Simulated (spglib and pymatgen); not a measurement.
Space group R-3m, hexagonal axes (No. 166); a = b = 4.0396 Å, c = 22.9448 Å, α = β = 90.00°, γ = 120.00°

```tsv
atom	site	symmetry	x	y	z
Rb	3a	-3m	0.0000	0.0000	0.0000
Ho	3b	-3m	0.0000	0.0000	0.5000
S	6c	3m	0.0000	0.0000	0.2305
```

Problem. Generate every atomic position in the conventional cell.

Solution. 12 atoms, in fractional coordinates:

```
atom       x       y       z
----  ------  ------  ------
Rb    0.0000  0.0000  0.0000
Rb    0.3333  0.6667  0.6667
Rb    0.6667  0.3333  0.3333
Ho    0.0000  0.0000  0.5000
Ho    0.3333  0.6667  0.1667
Ho    0.6667  0.3333  0.8333
S     0.0000  0.0000  0.2305
S     0.0000  0.0000  0.7695
S     0.3333  0.6667  0.4362
S     0.3333  0.6667  0.8972
S     0.6667  0.3333  0.1028
S     0.6667  0.3333  0.5638
```

Structure: Materials Project mp-9366, relaxed with DFT. (spglib and pymatgen; tolerance 0.01 Å.)
